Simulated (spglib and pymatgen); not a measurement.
Space group Pnma (No. 62); a = 6.8044 Å, b = 4.2507 Å, c = 7.4871 Å, α = 90.00°, β = 90.00°, γ = 90.00°

```json
[
 {"atom": "Tm", "site": "4c", "symmetry": ".m.", "x": "0.0040", "y": "0.2500", "z": "0.8035"},
 {"atom": "Ge", "site": "4c", "symmetry": ".m.", "x": "0.2867", "y": "0.2500", "z": "0.1079"},
 {"atom": "Rh", "site": "4c", "symmetry": ".m.", "x": "0.1554", "y": "0.2500", "z": "0.4345"}
]
```

In the conventional cell, repeated periodically, the Ge atom at (0.2867, 0.2500, 0.1079) of the first cell is removed; no atom relaxes.

Problem. Which space group has the crystal after this change?

Solution. Monoclinic, point group m (order 2, from 8), Pearson symbol mP11. Geometry alone; nothing is said of energy. Sites in one of the equivalent settings:

Space group Pm (No. 6); a = 6.8044 Å, b = 4.2507 Å, c = 7.4871 Å, α = 90.00°, β = 90.00°, γ = 90.00°

| atom | site | symmetry | x | y | z |
|---|---|---|---|---|---|
| Tm | 1a | m | 0.0040 | 0.0000 | 0.8035 |
| Tm | 1b | m | 0.9960 | 0.5000 | 0.1965 |
| Tm | 1b | m | 0.4960 | 0.5000 | 0.3035 |
| Tm | 1a | m | 0.5040 | 0.0000 | 0.6965 |
| Ge | 1b | m | 0.7133 | 0.5000 | 0.8921 |
| Ge | 1b | m | 0.2133 | 0.5000 | 0.6079 |
| Ge | 1a | m | 0.7867 | 0.0000 | 0.3921 |
| Rh | 1b | m | 0.8446 | 0.5000 | 0.5655 |
| Rh | 1a | m | 0.1554 | 0.0000 | 0.4345 |
| Rh | 1a | m | 0.6554 | 0.0000 | 0.0655 |
| Rh | 1b | m | 0.3446 | 0.5000 | 0.9345 |

The structure is the DFT-relaxed one (GGA, GGA+U or r2SCAN) of Materials Project entry mp-22794. Worked out with spglib and pymatgen to 0.01 Å.
